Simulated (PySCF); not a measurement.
Gas-phase reaction: 3 AlCl2NH2 → 3 AlCl2 + 2 NH3 + N

Method: PySCF energies (xtb for GFN2) plus ideal-gas RRHO corrections (1 bar). † marks an energy on the PBE0/def2-TZVP geometry and frequencies; other levels use their own. CCSD(T) freezes the core. 6-31G* has spherical d functions here. Open shells (unrestricted): AlCl2 (multiplicity 2), N (multiplicity 4); the rest are closed-shell singlets. GFN2 has no spin-polarisation term. B3LYP is the form with VWN-RPA correlation. AlCl2NH2: computed as isolated molecules; such fragments, hydroxides, amides, oligomers or adducts are transient or little studied in the gas. CCSD(T) isn't extrapolated to the basis-set limit.

```json
[
 {"level": "B3LYP/6-31G*", "ΔH°(298 K), kJ": "1100"},
 {"level": "CCSD(T)/def2-SVP†", "ΔH°(298 K), kJ": "(withheld)"},
 {"level": "GFN2-xTB", "ΔH°(298 K), kJ": "1529"},
 {"level": "PBE/def2-TZVP†", "ΔH°(298 K), kJ": "(withheld)"},
 {"level": "PBE0/def2-QZVP†", "ΔH°(298 K), kJ": "1134"},
 {"level": "PBE0/def2-TZVP", "ΔH°(298 K), kJ": "(withheld)"},
 {"level": "r2SCAN/def2-TZVP†", "ΔH°(298 K), kJ": "1139"},
 {"level": "LDA/def2-TZVP†", "ΔH°(298 K), kJ": "1306"},
 {"level": "ωB97X-V/def2-TZVP†", "ΔH°(298 K), kJ": "(withheld)"}
]
```

Task: Some entries are withheld; supply them.

Result: 
- CCSD(T)/def2-SVP†, ΔH°(298 K), kJ: 1102
- PBE/def2-TZVP†, ΔH°(298 K), kJ: 1141
- PBE0/def2-TZVP, ΔH°(298 K), kJ: 1132
- ωB97X-V/def2-TZVP†, ΔH°(298 K), kJ: 1202
